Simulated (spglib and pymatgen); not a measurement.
```yaml
crystal:
  lattice:
    - [5.37861, 0.00000, 0.00000]
    - [0.00000, 5.37861, 0.00000]
    - [0.00000, 0.00000, 3.83327]
  atoms:
    - { symbol: Nd, position: [0.50000, 0.50000, 0.00000] }
    - { symbol: Nd, position: [0.00000, 0.00000, 0.00000] }
    - { symbol: B, position: [0.63759, 0.13759, 0.50000] }
    - { symbol: B, position: [0.36241, 0.86241, 0.50000] }
    - { symbol: B, position: [0.86241, 0.63759, 0.50000] }
    - { symbol: B, position: [0.13759, 0.36241, 0.50000] }
    - { symbol: C, position: [0.66108, 0.83892, 0.50000] }
    - { symbol: C, position: [0.33892, 0.16108, 0.50000] }
    - { symbol: C, position: [0.16108, 0.66108, 0.50000] }
    - { symbol: C, position: [0.83892, 0.33892, 0.50000] }
```

### Question
Compute the reciprocal basis b1, b2, b3 (a_i·b_j = 2π δ_ij).

### Answer
rows in 1/Å:
```
1.1682  0.0000  0.0000
0.0000  1.1682  0.0000
0.0000  0.0000  1.6391
```

Zone volume 2.237 Å⁻³.

### Question
How many irreducible k-points remain of a Γ-centred 8×8×12 mesh, with time reversal?

### Answer
105 of 768.

The structure is the DFT-relaxed one (GGA, GGA+U or r2SCAN) of Materials Project entry mp-5765. Analysis: spglib and pymatgen, 0.01 Å.
